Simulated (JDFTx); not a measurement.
NbRu3(100) slab cut from bulk NbRu3 (space group Pm-3m, indices of the conventional cell, lattice of the Materials Project entry mp-11517, not re-optimised): 6 atoms in 3 planes, a 1x1 cell of 15.09 Å² (|a| = 3.885, |b| = 3.885 Å), 3.8 Å between the outermost planes, Nb/Ru outermost, slab composition Nb2Ru4, cell height 19.9 Å, 6×6×1 k mesh, Fermi smearing 0.01 Ha, no spin polarisation. Whether this polymorph is the ambient one wasn't checked. Neither spin polarisation nor a larger cell was tried.

Profiles through the double layer of this slab, charged, in CANDLE, water, 1 M NaF; PBE, GBRV ultrasoft potentials, plane waves to 20/100 Ha, a modified build of JDFTx. z is the height above the outermost atoms, φ the plane-averaged electrostatic potential energy of an electron (zero in the bulk liquid), ρ_b the bound charge of solvent and ions, s the cavity shape function (0 in the solid, 1 in the liquid).

```json
[
 {"z (Å)": "0.95", "n (e/Å³)": "0.1749", "s": "0.00", "φ (eV)": "-3.260", "ρ_b (10⁻³ e/Å³)": "0.00"},
 {"z (Å)": "1.40", "n (e/Å³)": "0.0549", "s": "0.00", "φ (eV)": "-1.676", "ρ_b (10⁻³ e/Å³)": "-0.29"},
 {"z (Å)": "1.84", "n (e/Å³)": "0.0198", "s": "0.00", "φ (eV)": "-0.476", "ρ_b (10⁻³ e/Å³)": "-3.17"},
 {"z (Å)": "2.28", "n (e/Å³)": "0.0069", "s": "0.02", "φ (eV)": "-0.071", "ρ_b (10⁻³ e/Å³)": "-2.33"},
 {"z (Å)": "2.72", "n (e/Å³)": "0.0023", "s": "0.14", "φ (eV)": "-0.020", "ρ_b (10⁻³ e/Å³)": "1.21"},
 {"z (Å)": "3.17", "n (e/Å³)": "0.0008", "s": "0.40", "φ (eV)": "-0.012", "ρ_b (10⁻³ e/Å³)": "0.73"},
 {"z (Å)": "3.61", "n (e/Å³)": "0.0003", "s": "0.68", "φ (eV)": "-0.010", "ρ_b (10⁻³ e/Å³)": "0.26"},
 {"z (Å)": "4.05", "n (e/Å³)": "0.0001", "s": "0.91", "φ (eV)": "-0.008", "ρ_b (10⁻³ e/Å³)": "0.09"},
 {"z (Å)": "4.49", "n (e/Å³)": "0.0000", "s": "0.99", "φ (eV)": "-0.007", "ρ_b (10⁻³ e/Å³)": "0.03"},
 {"z (Å)": "4.93", "n (e/Å³)": "0.0000", "s": "1.00", "φ (eV)": "-0.006", "ρ_b (10⁻³ e/Å³)": "0.01"},
 {"z (Å)": "5.38", "n (e/Å³)": "0.0000", "s": "1.00", "φ (eV)": "-0.005", "ρ_b (10⁻³ e/Å³)": "0.00"},
 {"z (Å)": "5.82", "n (e/Å³)": "0.0000", "s": "1.00", "φ (eV)": "-0.004", "ρ_b (10⁻³ e/Å³)": "0.00"},
 {"z (Å)": "6.26", "n (e/Å³)": "0.0000", "s": "1.00", "φ (eV)": "-0.004", "ρ_b (10⁻³ e/Å³)": "0.00"},
 {"z (Å)": "6.70", "n (e/Å³)": "0.0000", "s": "1.00", "φ (eV)": "-0.003", "ρ_b (10⁻³ e/Å³)": "0.00"},
 {"z (Å)": "7.15", "n (e/Å³)": "0.0000", "s": "1.00", "φ (eV)": "-0.003", "ρ_b (10⁻³ e/Å³)": "0.00"},
 {"z (Å)": "7.59", "n (e/Å³)": "0.0000", "s": "1.00", "φ (eV)": "-0.002", "ρ_b (10⁻³ e/Å³)": "0.00"}
]
```

**Question.** Is the electrode positively or negatively charged, and roughly by how much?

**Answer.** Positively: σ = 2.5 μC/cm² per face. The liquid's bound charge is of the opposite sign overall, and far from the surface φ decays with the screening length (3.0 Å).
